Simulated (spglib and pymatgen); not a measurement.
Space group Pm-3m (No. 221); a = b = c = 4.071 Å, α = β = γ = 90.00°

```tsv
atom	site	symmetry	x	y	z
Pd	1a	m-3m	0.0000	0.0000	0.0000
Au	3c	4/mm.m	0.0000	0.5000	0.5000
```

Generate every atomic position in the conventional cell.

4 atoms, in fractional coordinates:

```json
[
 {"atom": "Pd", "x": "0.0000", "y": "0.0000", "z": "0.0000"},
 {"atom": "Au", "x": "0.0000", "y": "0.5000", "z": "0.5000"},
 {"atom": "Au", "x": "0.5000", "y": "0.0000", "z": "0.5000"},
 {"atom": "Au", "x": "0.5000", "y": "0.5000", "z": "0.0000"}
]
```

The structure is the DFT-relaxed one (GGA, GGA+U or r2SCAN) of Materials Project entry mp-973834. (spglib and pymatgen; tolerance 0.01 Å.)
